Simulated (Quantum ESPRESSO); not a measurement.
# Quadrupole interaction in Ca2H3Br (changed cell)

```
CELL_PARAMETERS angstrom
      3.94197     0.00000     0.00000
     -1.97098     3.41385     0.00000
      0.00000     0.00000     6.71646
ATOMIC_POSITIONS crystal
  Ca 0.66667 0.33333 0.18588
  Ca 0.33333 0.66667 0.81412
  H  0.66667 0.33333 0.84999
  H  0.33333 0.66667 0.15001
  H  0.00000 0.00000 0.00000
  Br 0.00000 0.00000 0.50000
```
The cell was made here from a computed Materials Project entry: strained by -2 % along the unique axis and by +1 % across it, atoms relaxed (PBE without dispersion, pw.x of a modified build of Quantum ESPRESSO, symmetry kept). The parent is Ca2H3Br in P-3m1; whether this form has been observed was not checked. Stability against distortions was not tested.

Convention: |Vzz| is the largest principal value, η_Q = (Vxx − Vyy)/Vzz, |C_Q| = |eQVzz/h|. Cores are frozen. Against all-electron runs on small test molecules, this scheme's |Vzz| missed by −5 % on Br. Ca had no test against all-electron runs. Static lattice: thermal averaging is not included.

Quadrupole moments taken as inputs (sizes, barn, from the tables of PySCF and pymatgen): ⁴³Ca 0.0408, ²H 0.00286, ⁷⁹Br 0.313.

Question: What do the calculations give at each independent site (field gradients by a PBE PAW density (pw.x of Quantum ESPRESSO, JTH datasets) with the all-electron reconstruction of Petrilli and co-workers, 30 Ha, k-mesh 7×7×4 through Γ)?

Answer: 
```tsv
site	site symmetry	Vzz (10²¹ V/m²)	η_Q	∣C_Q∣ (MHz)
Ca (atoms 1, 2)	3m	1.32	0.00	1.31 (⁴³Ca)
H1 (atoms 3, 4)	3m	under 0.2	–	under 0.013 (²H)
H2 (atom 5)	-3m	under 0.2	–	under 0.013 (²H)
Br (atom 6)	-3m	3.90	0.00	29.5 (⁷⁹Br)
```
